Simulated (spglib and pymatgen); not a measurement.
# CuAu₃ in I4/mmm

Space group I4/mmm (No. 139); a = 3.981 Å, b = 3.981 Å, c = 8.164 Å, α = 90.00°, β = 90.00°, γ = 90.00°

```csv
atom,site,symmetry,x,y,z
Cu,2a,4/mmm,0.0000,0.0000,0.0000
Au,4d,-4m2,0.0000,0.5000,0.2500
Au,2b,4/mmm,0.0000,0.0000,0.5000
```

Task: Describe the stacking of atomic layers parallel to (110) and the surface mesh of an ideal cut.

Result: Surface mesh 4.959 Å × 4.959 Å, angle 110.8°, area 22.98 Å². The stacking repeats (up to a lateral shift) every 2.815 Å. Layers (atoms within 0.1 Å grouped), per mesh:

| layer | height (Å) | atoms | gap to next (Å) |
|---|---|---|---|
| 1 | 0.00 | Au2 | 1.41 |
| 2 | 1.41 | Au Cu | 1.41 |

The structure is the DFT-relaxed one (GGA, GGA+U or r2SCAN) of Materials Project entry mp-1184018. Analysis: spglib and pymatgen, 0.01 Å.
